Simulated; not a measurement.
System: GaN (honeycomb bilayer).

The cell holds 4 atoms: 2 Ga and 2 N. Its edges and angles: a = 3.204 Å, b = 3.204 Å, c = 31.100 Å, α = 90.0°, β = 90.0°, γ = 120.0°. Regions: layer 1 (GaN-hc), 2 atoms (1 Ga and 1 N); layer 2 (GaN-hc), 2 atoms (1 Ga and 1 N). Vacuum lies along c.

```xyz
4
Lattice="3.2040 0.0000 0.0000 -1.6020 2.7748 0.0000 0.0000 0.0000 31.1000" Properties=species:S:1:pos:R:3
Ga    0.0000    1.8498   13.5834
N     1.6020    0.9249   13.5734
Ga    0.0000    1.8498   17.5166
N     1.6020    0.9249   17.5266
```

The structure was relaxed with PBE-D3(BJ). The runs that relaxed it are not among those shown.

Gaps computed with an electronic-structure code without a self-energy: PBE 1.70 eV and PBE+SOC 1.69 eV.

Estimate the G0W0@PBE gap with 6×6×1 mesh, 407 empty bands, screening to 75 eV, PAW set soft_1 files.

About 3.20 eV: on its mesh the run moves the gap from 1.70 eV by +1.50 eV. Bands and cutoff are finite, so the gap is not at the basis limit. The miss can reach some tenths of an eV and take either sign; the mesh is an error of its own. The mesh in the plane is coarse for a sheet; gap and any exciton binding can still move on denser ones. The many-body steps are scalar-relativistic: spin-orbit coupling is not in them.

Measured cost of this study's runs, whether or not they are used above (GaN, 4 atoms, cutoff 420 eV), all on 4 threads of Arm Neoverse N1, shared host:

| run | level | k-mesh | empty bands | screening cutoff | frequencies | wall time |
| --- | --- | --- | --- | --- | --- | --- |
| SCF and bands | PBE | 9×9×1 | – | – | – | 8.3 s |
| G0W0 | PBE | 6×6×1 | 407 | 75 eV | contour deformation | 4.9 min |
| SCF and bands | PBE, spin-orbit | 9×9×1 | – | – | – | 34 s |

[Paths, hosts, dates, memory and timing lines, banners, echoed tables and standing remarks are left out of the program output.]

[Logs are printed without paths, hosts, clocks, repeated set-up lines and the standing remarks that a program may print on its own settings, such as how far it seeks lower states.]

[Runs of the session that timed out or met a known fault of the program may be left out.]

[Cells called generated may have been cut or substituted from an entry of the Crystallography Open Database or the Materials Project.]

[Hosts, paths, dates, database ids (printed as entryN), source tags and the programs' standing remarks are cut or masked in the printed files.]
